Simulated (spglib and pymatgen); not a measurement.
# Yb$_{2}$Fe$_{17}$ structure problem

A powder of Yb₂Fe₁₇ is hexagonal.

Simulated powder pattern, Ag Kα, λ = 0.560885 Å (kinematic, ideal powder, no thermal factors, no anomalous dispersion; the 18 strongest lines at most, above 1 %, up to 2θ = 30°):

```tsv
2θ (°)	I/Imax (%)
9.59	9.8
10.89	43
12.23	13
13.15	41
14.64	36
15.19	62
15.31	100
15.65	31
16.51	17
17.10	13
20.49	10
21.63	21
21.87	21
22.51	12
24.20	18
26.15	9.3
26.47	18
27.07	21
```

Q: Index the lines and give the lattice centring and cell parameters.

A: Centring P, a = b = 8.487 Å, c = 8.242 Å, α = β = 90.00°, γ = 120.00°. Lines: 9.59° (2 0 -2 1), 10.89° (1 1 -2 2), 12.23° (2 1 -3 1), 13.15° (3 0 -3 0), 14.64° (2 0 -2 3), 15.19° (2 2 -4 0), 15.31° (3 0 -3 2), 15.65° (0004), 16.51° (2 1 -3 3), 17.10° (2 2 -4 2), 20.49° (3 0 -3 4), 21.63° (4 1 -5 2), 21.87° (2 2 -4 4), 22.51° (3 2 -5 3), 24.20° (3 3 -6 2), 26.15° (4 2 -6 3), 26.47° (6 0 -6 0), 27.07° (3 0 -3 6). The structure behind the pattern has space group P6₃/mmc (No. 194); the lines alone need not fix it.

Structure: Materials Project mp-1195706, relaxed with DFT. By spglib and pymatgen, symprec 0.01 Å.
